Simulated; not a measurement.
An input for the program (BiBr (P-1)):

```yaml
crystal:
  lattice:
    - [4.2504327707, 0.0, 0.0]
    - [-2.1208584987, 7.0090074324, 0.0]
    - [-2.1125146489, -0.6960063058, 19.7704046446]
  atoms:
    - { symbol: Bi, position: [0.17554725, 0.34800729, 0.00344024] }
    - { symbol: Bi, position: [0.82445275, 0.65199271, 0.99655976] }
    - { symbol: Bi, position: [0.67197691, 0.84734533, 0.49683472] }
    - { symbol: Bi, position: [0.05701877, 0.26624768, 0.85048388] }
    - { symbol: Bi, position: [0.94298123, 0.73375232, 0.14951612] }
    - { symbol: Bi, position: [0.32802309, 0.15265467, 0.50316528] }
    - { symbol: Bi, position: [0.72333676, 0.80208322, 0.65026118] }
    - { symbol: Bi, position: [0.27666324, 0.19791678, 0.34973882] }
    - { symbol: Br, position: [0.32600415, 0.46646631, 0.18428223] }
    - { symbol: Br, position: [0.07144875, 0.52433708, 0.6225725] }
    - { symbol: Br, position: [0.55952343, 0.00147823, 0.11579212] }
    - { symbol: Br, position: [0.44047657, 0.99852177, 0.88420788] }
    - { symbol: Br, position: [0.92855125, 0.47566292, 0.3774275] }
    - { symbol: Br, position: [0.37755265, 0.07719005, 0.68432542] }
    - { symbol: Br, position: [0.62244735, 0.92280995, 0.31567458] }
    - { symbol: Br, position: [0.67399585, 0.53353369, 0.81571777] }
kpoints:
  mp_grid: { grid: [6, 4, 2] }
hamiltonian:
  xc: lda
scf:
  occupations: { method: fixed }
gw:
  n_empty_bands: 403
  ecut_chi: 110
  qp_bands: [v1, c1]
  qp_kpoints: []
  bse:
    transition_bands: [v4, c3]
    qp_source: scissors
    spin: singlet
    broadening: 0.1
    e_max: 4
    de: 0.05
    n_excitons: 8
    scissors: 0.603
```

```sh
dft run input.yaml --threads 16 --pin off --max-ram 82944MiB --backend cuda --events-out ev --progress --plain --runs-dir out --devices 1 --max-vram 78GiB
```

**Question.** How long will it take on 1 × NVIDIA GB200 (shared by 2 runs) with 16 threads of Arm Neoverse V2, shared host, and how much memory?

It took 65 s; on shared hardware allow 33 s to 2.2 min. Peak host memory was 7.6 GiB. The sizes that set the cost: 11511 plane waves a state, 28 irreducible k points, 491 bands summed, 1527 plane waves in the screening, 576 rows in the electron-hole matrix and 8 SCF cycles.

The matrix is small, so building the kernel's matrix elements and any screening outweighs its diagonalisation.

[Paths, hosts, dates, memory and timing lines, banners, echoed tables and standing remarks are left out of the program output.]

[Logs are printed without paths, hosts, clocks, repeated set-up lines and the standing remarks that a program may print on its own settings, such as how far it seeks lower states.]

[Runs of the session that timed out or met a known fault of the program may be left out.]

[Cells called generated may have been cut or substituted from an entry of the Crystallography Open Database or the Materials Project.]

[Hosts, paths, dates, database ids (printed as entryN), source tags and the programs' standing remarks are cut or masked in the printed files.]
